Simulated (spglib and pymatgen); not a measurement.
**Fe₃Re in P6₃/mmc**

Space group P6₃/mmc (No. 194); a = b = 5.094 Å, c = 4.060 Å, α = β = 90.00°, γ = 120.00°

```json
[
 {"atom": "Fe", "site": "6h", "symmetry": "mm2", "x": "0.1626", "y": "0.3252", "z": "0.2500"},
 {"atom": "Re", "site": "2d", "symmetry": "-6m2", "x": "0.6667", "y": "0.3333", "z": "0.2500"}
]
```

List all atoms of the conventional cell.

8 atoms, in fractional coordinates:

| atom | x | y | z |
|---|---|---|---|
| Fe | 0.1626 | 0.3252 | 0.2500 |
| Fe | 0.1626 | 0.8374 | 0.2500 |
| Fe | 0.3252 | 0.1626 | 0.7500 |
| Fe | 0.6748 | 0.8374 | 0.2500 |
| Fe | 0.8374 | 0.1626 | 0.7500 |
| Fe | 0.8374 | 0.6748 | 0.7500 |
| Re | 0.3333 | 0.6667 | 0.7500 |
| Re | 0.6667 | 0.3333 | 0.2500 |

The structure is the DFT-relaxed one (GGA, GGA+U or r2SCAN) of Materials Project entry mp-865212. Worked out with spglib and pymatgen to 0.01 Å.
